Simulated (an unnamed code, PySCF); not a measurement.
Here is a job for PySCF.
```python
from pyscf import gto, scf, dft

mol = gto.M(
    atom='''
Al   -0.00000000   -0.00000000   -0.66021497
F     0.00000000    0.00000000    0.95364384
''',
    basis='cc-pvtz',
    charge=1,
    spin=1,
    verbose=4,
)

mf = dft.UKS(mol)
mf.xc = 'b3lyp'
mf.grids.atom_grid = (99, 590)
mf.grids.prune = None
mf.kernel()
```

Question: Write the same job for the unnamed code.

Answer: This is not unique; one that fits is 
Input for the unnamed code:
```yaml
crystal:
  periodic: [false, false, false]
  atoms:
    - {symbol: Al, position_ang: [-0.00000000, -0.00000000, -0.66021497]}
    - {symbol: F, position_ang: [0.00000000, 0.00000000, 0.95364384]}
basis:
  gaussian:
    orbitals: cc-pVTZ
hamiltonian:
  xc: b3lyp
total_charge: 1
magnetization: {spin_polarized: true, initial_magnetization: 1}
accuracy: high
```

Both were run: PySCF gave -342.046206 Eh and the unnamed code -342.046206 Eh, 0.000 mEh apart.
